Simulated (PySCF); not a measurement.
Gas-phase reaction: SnHCl3 + 3 SnHCl = SnH4 + 3 SnCl2

Computed with PySCF and rigid-rotor harmonic-oscillator thermochemistry at 1 bar. † marks an energy on the PBE0/def2-TZVP geometry and frequencies; other levels use their own. MP2 and CCSD(T) freeze the core. All species are closed-shell singlets. B3LYP is the form with VWN-RPA correlation. Sn: scalar-relativistic def2 core potential, no spin-orbit coupling. SnHCl3, SnHCl: computed as isolated molecules; such fragments, hydroxides, amides, oligomers or adducts are transient or little studied in the gas. MP2 isn't extrapolated to the basis-set limit. CCSD(T) isn't extrapolated to the basis-set limit.

| level | ΔH°(298 K), kJ |
|---|---|
| B3LYP/def2-TZVP† | -211 |
| CCSD(T)/def2-SVP† | ___ |
| HF/def2-TZVP† | -170 |
| M06-2X/def2-TZVP† | -182 |
| MP2/def2-SVP† | ___ |
| PBE/def2-SVP | ___ |
| PBE/def2-TZVP† | -216 |
| PBE0/def2-QZVP† | ___ |
| r2SCAN/def2-TZVP† | -212 |
| ωB97M-V/def2-TZVP† | -196 |
| ωB97X-V/def2-TZVP† | -194 |

Q: What belongs in the gaps?

A: 
- CCSD(T)/def2-SVP†, ΔH°(298 K), kJ: -177
- MP2/def2-SVP†, ΔH°(298 K), kJ: -185
- PBE/def2-SVP, ΔH°(298 K), kJ: -217
- PBE0/def2-QZVP†, ΔH°(298 K), kJ: -204
